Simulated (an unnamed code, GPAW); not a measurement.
# A Fe chain with two Cu atoms in line: relaxation, then transmission at several levels

Wanted: T(E) of a Fe chain with two Cu atoms in line at a relaxed geometry in two programs, beside the unrelaxed structure.

Method: unnamed-code plane waves; relaxation of the junction with the lead ends held; PAW set soft_1, in the first sound run; inputs show where later runs differ, in GPAW 26.7.0 and the unnamed code.

### Step 1. Starting point

The cell holds 14 atoms: 12 Fe and 2 Cu. Its edges and angles: a = 9.000 Å, b = 9.000 Å, c = 31.707 Å, α = 90.0°, β = 90.0°, γ = 90.0°. Regions: left lead, 6 atoms (6 Fe); channel, 2 atoms (2 Cu); right lead, 6 atoms (6 Fe). Vacuum lies along a and b. The structure is stacked along c, and the current runs across the ab planes.

As a file:

```cif
data_structure
_symmetry_space_group_name_H-M 'P 1'
_symmetry_Int_Tables_number 1
_cell_length_a 9.0000
_cell_length_b 9.0000
_cell_length_c 31.7074
_cell_angle_alpha 90.000
_cell_angle_beta 90.000
_cell_angle_gamma 90.000
_cell_volume 2568.30
loop_
_atom_site_label
_atom_site_type_symbol
_atom_site_fract_x
_atom_site_fract_y
_atom_site_fract_z
_atom_site_occupancy
Fe1 Fe 0.50000 0.50000 0.03564 1
Fe2 Fe 0.50000 0.50000 0.10692 1
Fe3 Fe 0.50000 0.50000 0.17819 1
Fe4 Fe 0.50000 0.50000 0.24947 1
Fe5 Fe 0.50232 0.49674 0.31926 1
Fe6 Fe 0.49025 0.49882 0.39320 1
Cu7 Cu 0.50011 0.50171 0.46470 1
Cu8 Cu 0.49706 0.50884 0.53544 1
Fe9 Fe 0.50125 0.50913 0.60787 1
Fe10 Fe 0.50038 0.49829 0.67957 1
Fe11 Fe 0.50000 0.50000 0.75053 1
Fe12 Fe 0.50000 0.50000 0.82181 1
Fe13 Fe 0.50000 0.50000 0.89308 1
Fe14 Fe 0.50000 0.50000 0.96436 1
```

### Step 2. Relaxing the atoms

Transmission follows bond lengths closely, so the atoms between the held lead ends are relaxed first, from a slightly shaken start that lets symmetry break.

File input.yaml:

```yaml
crystal:
  lattice:
    - [9.0, 0.0, 0.0]
    - [0.0, 9.0, 0.0]
    - [0.0, 0.0, 31.7074]
  atoms:
    - { symbol: Fe, position: [0.5, 0.5, 0.0356383683], spin: 3.0 }
    - { symbol: Fe, position: [0.5, 0.5, 0.106915105], spin: 3.0 }
    - { symbol: Fe, position: [0.5, 0.5, 0.1781918417], spin: 3.0 }
    - { symbol: Fe, position: [0.5, 0.5, 0.2494685783], spin: 3.0 }
    - { symbol: Fe, position: [0.5023183992, 0.4967350861, 0.3192565549], spin: 3.0 }
    - { symbol: Fe, position: [0.4902500981, 0.4988225595, 0.3932024761], spin: 3.0 }
    - { symbol: Cu, position: [0.5001102421, 0.5017061468, 0.4646990023] }
    - { symbol: Cu, position: [0.4970595138, 0.5088409557, 0.535439448] }
    - { symbol: Fe, position: [0.5012451769, 0.5091319361, 0.6078698483], spin: 3.0 }
    - { symbol: Fe, position: [0.5003809817, 0.4982937349, 0.6795711977], spin: 3.0 }
    - { symbol: Fe, position: [0.5, 0.5, 0.7505314217], spin: 3.0 }
    - { symbol: Fe, position: [0.5, 0.5, 0.8218081583], spin: 3.0 }
    - { symbol: Fe, position: [0.5, 0.5, 0.893084895], spin: 3.0 }
    - { symbol: Fe, position: [0.5, 0.5, 0.9643616317], spin: 3.0 }
magnetization:
  spin_polarized: true
kpoints:
  mp_grid: { grid: [1, 1, 3] }
hamiltonian:
  xc: pbe
  pseudopotentials: { kind: paw, paw: { folder: soft_1 } }
scf:
  occupations: { method: fermi_dirac, width: 0.1 }
relax:
  f_tol: 0.03
  max_steps: 80
  constraints: [{ sites: [0, 1, 2, 3, 10, 11, 12, 13] }]
```

The run is started by

```sh
> dft run input.yaml --threads 4 --pin off --max-ram 8192MiB --backend cpu --events-out ev --progress --plain --runs-dir out
```

Numbers of over 12 decimals in the logs are rounded to 6 here.

Output:

```text
Engine: dft, aarch64-unknown-linux-gnu
Pseudopotentials: kind: paw
Pseudopotential: Fe, paw, valence charge 16, recommended cutoff 420 eV (normal), soft_1/Fe.paw
Pseudopotential: Cu, paw, valence charge 19, recommended cutoff 420 eV (normal), soft_1/Cu.paw
Functional definition: PBE
  parameter kappa = 0.804
  parameter beta = 0.066725
  exchange = pbe_x(kappa = kappa, mu = beta*pi^2/3)
  correlation = pbe_c(beta = beta)
Crystal: 14 atoms, lattice volume = 2568.299 Å³
Basis set: ecut = 420 eV, 50117 PW (Γ), exchange–correlation on 128×128×432 points (8 copies of the dense FFT grid, shifted against one another)
Bands: 160, of which v1, the nominal top of the filled ones, is band 115 counted from 1 (114 counted from 0)
Symmetry: 1 space group operations
Space group: P1 (ITA 1), of the structure as read, at distance tolerance 1.4e-4 Å
Magnetic group: BNS 1.1 (UNI 1), of the structure as read, at distance tolerance 1.4e-4 Å
k-points: 2 of 3 (time reversal used)
Non-local potential: Fe, projectors of the file, l = 0: 3, l = 1: 2, l = 2: 3, l = 3: 1
Non-local potential: Cu, projectors of the file, l = 0: 3, l = 1: 2, l = 2: 3, l = 3: 1
PAW form: soft (Blöchl's): semilocal exchange-correlation on the pseudo side does not see the compensation charge
PAW one-centre angular grid: Fe, 590 points (default); XC on 64 Gauss nodes
PAW one-centre angular grid: Cu, 590 points (default); XC on 64 Gauss nodes
Initial density: superposition of atomic densities (neutral atoms: chi_scale 0, normalization atom)
Starting moments: Σ|m| = 36 μB on 12 of 14 sites
Initial wavefunctions: pseudopotential atomic-orbital guess
Functional: x = pbe(κ = 0.804, μ = 0.219515), c = pbe(β = 0.066725)
SCF iter   1: F=—  HF=-66961.307739 eV  |F-HF|=—  |Δ(HF+E_count)|=         —  Δρ=2.86e-2 (↑2.86e-2 ↓2.82e-2)  dr2=9.17e1  dr2_m=3.49e0  M=39.731 μB ∫|m|=39.819 μB  β_m=0.30  ethr=3.10e-3  ⟨swp⟩=9.8  Hψ=2648  notcnv=0  defer=9
Mixer restart at iter 1: flushing history
preconditioner: auto → LDOS  [metal: Δε(μ)=0.021 eV  Ē_g=3.649 eV  σ=0.100 eV  W_gap=0.05  n_scr=262 (ndim 8)  ℏωp=8.0 eV  f_vac=0.752  D(μ)=48.41/eV (n_scr^D=270)]
spin=Collinear: LDOS preconditioning applied to the charge; magnetization (m = ρ↑ − ρ↓) channel mixes plain (no charge-response kernel on spin).
SCF iter   2: F=—  HF=-66966.229559 eV  |F-HF|=—  |Δ(HF+E_count)|=    4.92e0  Δρ=1.75e-2 (↑1.39e-2 ↓1.75e-2)  dr2=2.18e1  dr2_m=2.64e0  M=40.983 μB ∫|m|=41.050 μB  β_m=0.52  ethr=3.10e-3  ⟨swp⟩=3.0  Hψ=1173  notcnv=0  defer=33
SCF iter   3: F=—  HF=-66972.961355 eV  |F-HF|=—  |Δ(HF+E_count)|=    6.73e0  Δρ=9.59e-3 (↑7.17e-3 ↓9.59e-3)  dr2=8.26e0  dr2_m=1.40e-1  M=40.990 μB ∫|m|=41.158 μB  β_m=0.58  ethr=3.10e-3  ⟨swp⟩=4.0  Hψ=1166  notcnv=0  defer=30
SCF iter   4: F=—  HF=-66973.562272 eV  |F-HF|=—  |Δ(HF+E_count)|=   6.01e-1  Δρ=5.30e-3 (↑5.30e-3 ↓2.16e-3)  dr2=2.84e0  dr2_m=1.05e-1  M=40.552 μB ∫|m|=40.798 μB  β_m=0.55  ethr=3.10e-3  ⟨swp⟩=2.5  Hψ=856  notcnv=0  defer=21
SCF iter   5: F=—  HF=-66973.771460 eV  |F-HF|=—  |Δ(HF+E_count)|=   2.09e-1  Δρ=5.61e-3 (↑5.61e-3 ↓4.25e-3)  dr2=3.32e0  dr2_m=2.14e-2  M=40.576 μB ∫|m|=40.822 μB  β_m=0.51  ethr=1.24e-3  ⟨swp⟩=2.2  Hψ=689  notcnv=0  defer=21
SCF iter   6: F=—  HF=-66973.820540 eV  |F-HF|=—  |Δ(HF+E_count)|=   4.91e-2  Δρ=2.96e-3 (↑2.96e-3 ↓1.49e-3)  dr2=7.37e-1  dr2_m=1.69e-2  M=40.296 μB ∫|m|=40.586 μB  β_m=0.50  ethr=1.24e-3  ⟨swp⟩=2.0  Hψ=719  notcnv=0  defer=21
SCF iter   7: F=—  HF=-66973.845693 eV  |F-HF|=—  |Δ(HF+E_count)|=         —  Δρ=1.60e-3 (↑1.60e-3 ↓8.17e-4)  dr2=2.05e-1  dr2_m=7.89e-3  M=40.287 μB ∫|m|=40.587 μB  β_m=0.50  ethr=3.21e-4  ⟨swp⟩=1.5  Hψ=741  notcnv=0  defer=29
SCF iter   8: F=—  HF=-66973.861101 eV  |F-HF|=—  |Δ(HF+E_count)|=   1.54e-2  Δρ=8.92e-4 (↑8.92e-4 ↓5.60e-4)  dr2=7.26e-2  dr2_m=2.65e-3  M=40.294 μB ∫|m|=40.594 μB  β_m=0.74  ethr=8.90e-5  ⟨swp⟩=1.2  Hψ=641  notcnv=0  defer=33
SCF iter   9: F=—  HF=-66973.876262 eV  |F-HF|=—  |Δ(HF+E_count)|=   1.52e-2  Δρ=4.19e-4 (↑3.58e-4 ↓4.19e-4)  dr2=1.21e-2  dr2_m=2.27e-4  M=40.333 μB ∫|m|=40.625 μB  β_m=0.65  ethr=3.16e-5  ⟨swp⟩=1.8  Hψ=647  notcnv=0  defer=33
SCF iter  10: F=—  HF=-66973.876296 eV  |F-HF|=—  |Δ(HF+E_count)|=   3.43e-5  Δρ=2.74e-4 (↑1.92e-4 ↓2.74e-4)  dr2=4.85e-3  dr2_m=1.81e-4  M=40.344 μB ∫|m|=40.633 μB  β_m=0.56  ethr=5.25e-6  ⟨swp⟩=2.0  Hψ=1002  notcnv=0  defer=33
SCF iter  11: F=—  HF=-66973.876182 eV  |F-HF|=—  |Δ(HF+E_count)|=   1.14e-4  Δρ=1.45e-4 (↑5.35e-5 ↓1.45e-4)  dr2=2.69e-4  dr2_m=1.47e-4  M=40.342 μB ∫|m|=40.631 μB  β_m=0.70  ethr=2.11e-6  ⟨swp⟩=2.0  Hψ=1017  notcnv=0  defer=33
SCF iter  12: F=—  HF=-66973.876674 eV  |F-HF|=—  |Δ(HF+E_count)|=   4.91e-4  Δρ=1.58e-4 (↑3.51e-5 ↓1.58e-4)  dr2=3.13e-4  dr2_m=1.29e-4  M=40.342 μB ∫|m|=40.630 μB  β_m=0.70  ethr=1.17e-7  ⟨swp⟩=2.0  Hψ=1155  notcnv=0  defer=33
SCF iter  13: F=—  HF=-66973.877856 eV  |F-HF|=—  |Δ(HF+E_count)|=   1.18e-3  Δρ=1.76e-4 (↑3.02e-5 ↓1.76e-4)  dr2=2.27e-4  dr2_m=1.94e-4  M=40.343 μB ∫|m|=40.630 μB  β_m=0.73  ethr=1.17e-7  ⟨swp⟩=2.0  Hψ=1162  notcnv=0  defer=33
SCF iter  14: F=-66973.879378 eV  HF=-66973.879423 eV  |F-HF|=4.49e-5  |Δ(HF+E_count)|=   1.57e-3  Δρ=2.25e-4 (↑6.38e-5 ↓2.25e-4)  dr2=5.68e-4  dr2_m=2.64e-4  M=40.340 μB ∫|m|=40.627 μB  β_m=0.52  ethr=9.88e-8  ⟨swp⟩=2.0  Hψ=1238  notcnv=0  defer=33
SCF iter  15: F=-66973.881595 eV  HF=-66973.881209 eV  |F-HF|=3.87e-4  |Δ(HF+E_count)|=   1.79e-3  Δρ=2.10e-4 (↑3.53e-5 ↓2.10e-4)  dr2=2.60e-4  dr2_m=2.78e-4  M=40.336 μB ∫|m|=40.623 μB  β_m=0.77  ethr=9.88e-8  ⟨swp⟩=2.0  Hψ=1166  notcnv=0  defer=33
SCF iter  16: F=-66973.884832 eV  HF=-66973.884530 eV  |F-HF|=3.02e-4  |Δ(HF+E_count)|=   3.32e-3  Δρ=1.84e-4 (↑3.74e-5 ↓1.84e-4)  dr2=2.32e-4  dr2_m=2.24e-4  M=40.332 μB ∫|m|=40.619 μB  β_m=0.98  ethr=9.88e-8  ⟨swp⟩=2.8  Hψ=1194  notcnv=0  defer=33
SCF iter  17: F=-66973.881667 eV  HF=-66973.881468 eV  |F-HF|=1.99e-4  |Δ(HF+E_count)|=   3.06e-3  Δρ=2.18e-4 (↑4.57e-5 ↓2.18e-4)  dr2=3.64e-4  dr2_m=2.68e-4  M=40.336 μB ∫|m|=40.623 μB  β_m=0.98  ethr=9.88e-8  ⟨swp⟩=2.5  Hψ=1193  notcnv=0  defer=33  recentre
SCF iter  18: F=-66973.885657 eV  HF=-66973.886663 eV  |F-HF|=1.01e-3  |Δ(HF+E_count)|=   5.19e-3  Δρ=1.93e-4 (↑9.51e-5 ↓1.93e-4)  dr2=1.10e-3  dr2_m=1.17e-4  M=40.320 μB ∫|m|=40.604 μB  β_m=0.92  ethr=9.88e-8  ⟨swp⟩=3.0  Hψ=1530  notcnv=0  defer=33
SCF iter  19: F=-66973.883870 eV  HF=-66973.882801 eV  |F-HF|=1.07e-3  |Δ(HF+E_count)|=   3.86e-3  Δρ=4.18e-4 (↑7.28e-5 ↓4.18e-4)  dr2=1.15e-3  dr2_m=1.01e-3  M=40.314 μB ∫|m|=40.595 μB  β_m=0.92  ethr=9.88e-8  ⟨swp⟩=3.2  Hψ=1287  notcnv=0  defer=33  recentre
[...]
SCF iter   9: F=—  HF=-66974.357220 eV  |F-HF|=—  |Δ(HF+E_count)|=   9.73e-7  Δρ=7.60e-6 (↑1.96e-6 ↓7.60e-6)  dr2=6.87e-7  dr2_m=3.52e-7  M=39.921 μB ∫|m|=40.605 μB  β_m=0.81  ethr=2.59e-9  ⟨swp⟩=2.0  Hψ=1028  notcnv=0  defer=29
SCF iter  10: F=—  HF=-66974.357222 eV  |F-HF|=—  |Δ(HF+E_count)|=   2.00e-6  Δρ=5.79e-6 (↑1.24e-6 ↓5.79e-6)  dr2=4.41e-7  dr2_m=2.03e-7  M=39.921 μB ∫|m|=40.605 μB  β_m=0.90  ethr=2.99e-10  ⟨swp⟩=2.0  Hψ=1133  notcnv=0  defer=29
SCF iter  11: F=—  HF=-66974.357224 eV  |F-HF|=—  |Δ(HF+E_count)|=   2.04e-6  Δρ=4.50e-6 (↑1.41e-6 ↓4.50e-6)  dr2=3.08e-7  dr2_m=1.18e-7  M=39.921 μB ∫|m|=40.605 μB  β_m=0.95  ethr=1.92e-10  ⟨swp⟩=2.2  Hψ=1154  notcnv=0  defer=29
SCF iter  12: F=—  HF=-66974.357225 eV  |F-HF|=—  |Δ(HF+E_count)|=   1.05e-6  Δρ=4.12e-6 (↑1.43e-6 ↓4.12e-6)  dr2=3.20e-7  dr2_m=9.52e-8  M=39.921 μB ∫|m|=40.605 μB  β_m=0.98  ethr=1.34e-10  ⟨swp⟩=2.0  Hψ=1147  notcnv=0  defer=29
SCF iter  13: F=—  HF=-66974.357226 eV  |F-HF|=—  |Δ(HF+E_count)|=   5.19e-7  Δρ=3.51e-6 (↑8.43e-7 ↓3.51e-6)  dr2=1.01e-7  dr2_m=7.56e-8  M=39.921 μB ∫|m|=40.605 μB  β_m=0.99  ethr=1.34e-10  ⟨swp⟩=2.0  Hψ=1126  notcnv=0  defer=29
SCF iter  14: F=—  HF=-66974.357226 eV  |F-HF|=—  |Δ(HF+E_count)|=   5.25e-7  Δρ=3.44e-6 (↑1.17e-6 ↓3.44e-6)  dr2=1.53e-7  dr2_m=6.34e-8  M=39.921 μB ∫|m|=40.605 μB  β_m=0.99  ethr=4.38e-11  ⟨swp⟩=2.0  Hψ=1145  notcnv=0  defer=29
SCF iter  15: F=—  HF=-66974.357228 eV  |F-HF|=—  |Δ(HF+E_count)|=   1.06e-6  Δρ=3.55e-6 (↑1.29e-6 ↓3.55e-6)  dr2=2.03e-7  dr2_m=6.14e-8  M=39.921 μB ∫|m|=40.605 μB  β_m=1.00  ethr=4.38e-11  ⟨swp⟩=3.2  Hψ=1403  notcnv=0  defer=29
SCF iter  16: F=—  HF=-66974.357228 eV  |F-HF|=—  |Δ(HF+E_count)|=   5.42e-7  Δρ=3.59e-6 (↑1.26e-6 ↓3.59e-6)  dr2=2.05e-7  dr2_m=6.53e-8  M=39.921 μB ∫|m|=40.605 μB  β_m=1.00  ethr=4.38e-11  ⟨swp⟩=2.2  Hψ=1164  notcnv=0  defer=29
SCF iter  17: F=—  HF=-66974.357229 eV  |F-HF|=—  |Δ(HF+E_count)|=   5.19e-7  Δρ=3.44e-6 (↑1.41e-6 ↓3.44e-6)  dr2=2.10e-7  dr2_m=6.06e-8  M=39.921 μB ∫|m|=40.605 μB  β_m=1.00  ethr=4.38e-11  ⟨swp⟩=2.0  Hψ=1159  notcnv=0  defer=29
SCF iter  18: F=—  HF=-66974.357229 eV  |F-HF|=—  |Δ(HF+E_count)|=   8.21e-7  Δρ=3.42e-6 (↑1.28e-6 ↓3.42e-6)  dr2=1.78e-7  dr2_m=5.90e-8  M=39.921 μB ∫|m|=40.605 μB  β_m=1.00  ethr=4.38e-11  ⟨swp⟩=2.8  Hψ=1183  notcnv=0  defer=29
SCF iter  19: F=—  HF=-66974.357230 eV  |F-HF|=—  |Δ(HF+E_count)|=   3.84e-7  Δρ=2.93e-6 (↑5.45e-7 ↓2.93e-6)  dr2=1.03e-7  dr2_m=5.11e-8  M=39.921 μB ∫|m|=40.605 μB  β_m=1.00  ethr=4.38e-11  ⟨swp⟩=2.0  Hψ=1155  notcnv=0  defer=29
SCF iter  20: F=—  HF=-66974.357231 eV  |F-HF|=—  |Δ(HF+E_count)|=   8.49e-7  Δρ=2.60e-6 (↑5.26e-7 ↓2.60e-6)  dr2=5.26e-8  dr2_m=4.26e-8  M=39.921 μB ∫|m|=40.605 μB  β_m=1.00  ethr=4.38e-11  ⟨swp⟩=2.5  Hψ=1175  notcnv=0  defer=29
SCF iter  21: F=—  HF=-66974.357232 eV  |F-HF|=—  |Δ(HF+E_count)|=   1.47e-6  Δρ=2.29e-6 (↑4.97e-7 ↓2.29e-6)  dr2=1.12e-7  dr2_m=2.85e-8  M=39.921 μB ∫|m|=40.605 μB  β_m=1.00  ethr=2.29e-11  ⟨swp⟩=3.2  Hψ=1461  notcnv=0  defer=29
SCF iter  22: F=—  HF=-66974.357233 eV  |F-HF|=—  |Δ(HF+E_count)|=   1.13e-6  Δρ=2.14e-6 (↑4.25e-7 ↓2.14e-6)  dr2=3.85e-8  dr2_m=2.75e-8  M=39.921 μB ∫|m|=40.605 μB  β_m=0.80  ethr=2.29e-11  ⟨swp⟩=3.0  Hψ=1455  notcnv=0  defer=29
SCF iter  23: F=—  HF=-66974.357235 eV  |F-HF|=—  |Δ(HF+E_count)|=   1.27e-6  Δρ=2.09e-6 (↑2.29e-7 ↓2.09e-6)  dr2=1.29e-7  dr2_m=2.64e-8  M=39.921 μB ∫|m|=40.605 μB  β_m=1.00  ethr=1.67e-11  ⟨swp⟩=3.2  Hψ=1628  notcnv=0  defer=29
SCF iter  24: F=-66974.357235 eV  HF=-66974.357235 eV  |F-HF|=4.39e-8  |Δ(HF+E_count)|=   6.67e-7  Δρ=1.80e-6 (↑2.89e-7 ↓1.80e-6)  dr2=8.89e-8  dr2_m=1.91e-8  M=39.921 μB ∫|m|=40.605 μB  ethr=1.67e-11  ⟨swp⟩=1.5  Hψ=2110  notcnv=0
SCF 18 converged in 24 iterations: F = -66974.357235 eV  dr2 = 8.89e-8
relax step  18: F+E_penalty+E_count = -66974.35723517 eV  Δ(F+E_penalty+E_count) = -4.068e-4 eV  max|allowed force component| = 1.232e-2 eV/Å  Δτ_max = 0.0315 Å  (24 SCF iters, accepted)
an SCF from ferrimagnetic starting moments (3.09, 3.09, 3.09, 3.11, 3.00, 3.10, 0.00, 0.00, -3.20, -3.15, 3.19, 3.11, 3.08, 3.10 Bohr magnetons, atom by atom) was not made, so that it is not known whether that order lies lower: the deck asks for what bars it, or types moments that do (magnetization.spin_polarized, in the input reference, names some of the keys), or the run goes by scf.lower_state_search: light, the default, which as a rule tries one only behind a close that has lost an order of both signs, or on which an open d or half-filled 4f shell of a PAW file has lost a moment that was set nearer to Hund's than to what is left; [rest of the remark cut]
SCF converged after 24 iterations
Magnetization: 39.9213 μB (134.9607 up, 95.0393 down)
Absolute magnetization: 40.6129 μB (∫|ρ↑−ρ↓|, with the PAW one-centre terms)
Spin contamination: 0.3626 ħ² per cell (⟨S²⟩ above its minimum at these occupations)
Per-site moments (μB) at R_I (Å): [(2.950463, 0.932250), (2.959227, 0.932250), (2.951419, 0.932250), (2.962568, 0.932250), (2.770551, 0.884445), (2.892587, 0.884445), (0.083593, 0.989799), (0.066239, 1.007521), (3.004154, 0.890315), (2.944227, 0.890315), (3.034112, 0.932250), (2.967834, 0.932250), (2.947027, 0.932250), (2.967600, 0.932250)]
Free energy (F): -66974.357235 eV
Harris-Foulkes:  -66974.357235 eV  (|F-HF|=4.39e-8)
Internal energy: -66973.479219 eV  (E = F + TS)
E sigma→0 (E₀):  -66973.918227 eV
Entropy (-TS):   -0.878016 eV (-62.715 meV/atom)
Fermi energy:    -2.582943 eV
--- Per-component energies (eV) ---
  E_band       = -8003.763757
  E_kinetic    = 4440.659649
  E_local      = -96699.878719  (includes V_loc(G=0)·N_el)
  E_nonlocal   = 5392.680363
  E_hartree    = 43112.246241
  E_xc         = -1400.163710
  E_vxc        = -1792.976670  (∫ρ·V_xc dr)
  E_paw        = -20316.765370  (= ΣΔE_a)
  E_vpaw       = -5568.726842  (= ΣTr[D̂ρ^β])
  E_aug_tail   = -0.010335  (compensation charges beyond the density's cutoff)
  E_ewald      = -1502.247339
  E_smearing   = -0.878016  (= −TS)
  E_closure    = 0.000000  (closes the sum)
  Σ components = -66974.357235   (vs F -66974.357235, Δ=0.00e0)
--- Forces (eV/Å), atoms counted from 1 ---
  atom   1  Fe     0.01446826     0.00343141    -0.07632096
  atom   2  Fe    -0.03406083    -0.00478696    -0.02067827
  atom   3  Fe     0.05614440     0.00951347     0.28774566
  atom   4  Fe    -0.04184791    -0.00995746     0.35544793
  atom   5  Fe     0.00292575     0.00229672    -0.01232025
  atom   6  Fe    -0.00201273    -0.00130516     0.00292321
  atom   7  Cu     0.00147243     0.00198419     0.00429306
  atom   8  Cu     0.00185147    -0.00104204     0.00080518
  atom   9  Fe     0.00284634    -0.00153299    -0.00632445
  atom  10  Fe    -0.00190125     0.00229334     0.00233163
  atom  11  Fe     0.00459269     0.00021391    -0.01464802
  atom  12  Fe    -0.00407339    -0.00090598    -0.75660241
  atom  13  Fe     0.00339274     0.00114703     0.19008815
  atom  14  Fe    -0.00377479    -0.00133710     0.04324798
  max |Σ_I F_I| component: 2.32e-5 eV/Å
--- Relaxed structure (18 steps of the walk, 18 accepted, 0 SCFs on fresh bases) ---
  F+E_penalty+E_count = -66974.35723517 eV   max|allowed force component| = 1.232e-2 eV/Å
  atoms:
    - { symbol: Fe, position: [0.5, 0.5, 0.0356383683] }
    - { symbol: Fe, position: [0.5, 0.5, 0.106915] }
    - { symbol: Fe, position: [0.5, 0.5, 0.1781918417] }
    - { symbol: Fe, position: [0.5, 0.5, 0.249469] }
    - { symbol: Fe, position: [0.599385, 0.512021, 0.319251] }
    - { symbol: Fe, position: [0.454682, 0.497032, 0.372800] }
    - { symbol: Cu, position: [0.529575, 0.503438, 0.445407] }
    - { symbol: Cu, position: [0.479107, 0.499504, 0.521087] }
    - { symbol: Fe, position: [0.505506, 0.501464, 0.598713] }
    - { symbol: Fe, position: [0.497066, 0.499340, 0.666739] }
    - { symbol: Fe, position: [0.5, 0.5, 0.750531] }
    - { symbol: Fe, position: [0.5, 0.5, 0.821808] }
    - { symbol: Fe, position: [0.5, 0.5, 0.893085] }
    - { symbol: Fe, position: [0.5, 0.5, 0.964362] }
```

It took 49 min on 4 threads of Arm Neoverse V1, shared host; peak memory 5.8 GiB.

Relaxation path:

| step | energy less that of the first step (eV) | largest force component (eV/Å) |
| --- | --- | --- |
| 1 | 0.0000 | 0.9480 |
| 2 | -0.0813 | 0.8326 |
| 3 | -0.1816 | 0.8605 |
| 4 | -0.2881 | 0.2021 |
| 5 | -0.3750 | 0.1451 |
| 6 | -0.4215 | 0.2621 |
| 7 | -0.4465 | 0.0247 |
| 8 | -0.4467 | 0.0231 |
| 9 | -0.4495 | 0.0820 |
| 10 | -0.4530 | 0.0904 |
| 11 | -0.4561 | 0.0808 |
| 12 | -0.4595 | 0.1016 |
| 13 | -0.4615 | 0.1660 |
| 14 | -0.4660 | 0.0944 |
| 15 | -0.4691 | 0.0194 |
| 16 | -0.4692 | 0.0193 |
| 17 | -0.4701 | 0.0163 |
| 18 | -0.4705 | 0.0123 |

The atoms that moved most (Å):

| atom | dx | dy | dz | length |
| --- | --- | --- | --- | --- |
| Fe5 | 0.874 | 0.138 | 0.000 | 0.884 |
| Fe6 | -0.320 | -0.016 | -0.647 | 0.722 |
| Cu7 | 0.265 | 0.016 | -0.612 | 0.667 |
| Cu8 | -0.162 | -0.084 | -0.455 | 0.490 |
| Fe10 | -0.030 | 0.009 | -0.407 | 0.408 |
| Fe9 | 0.038 | -0.069 | -0.290 | 0.301 |

This step gave:

```yaml
free_energy: -66974.3572 eV
smearing_term_ts: 0.8780 eV
magnetization: 39.92 μB
absolute_magnetization: 40.61 μB
symmetry_operations: 1
```

Site moment by atom:

| atom | site moment (μB) |
| --- | --- |
| Fe1 | 2.95 |
| Fe2 | 2.96 |
| Fe3 | 2.95 |
| Fe4 | 2.96 |
| Fe5 | 2.77 |
| Fe6 | 2.89 |
| Cu7 | 0.08 |
| Cu8 | 0.07 |
| Fe9 | 3.00 |
| Fe10 | 2.94 |
| Fe11 | 3.03 |
| Fe12 | 2.97 |
| Fe13 | 2.95 |
| Fe14 | 2.97 |

The relaxation lowered the energy of the cell by 0.471 eV.

(Part 1 of 4 ends here.)

[Logs are printed without paths, hosts, clocks, repeated set-up lines and the standing remarks that a program may print on its own settings, such as how far it seeks lower states.]

[Hosts, paths, dates, database ids (printed as entryN), source tags and the programs' standing remarks are cut or masked in the printed files.]
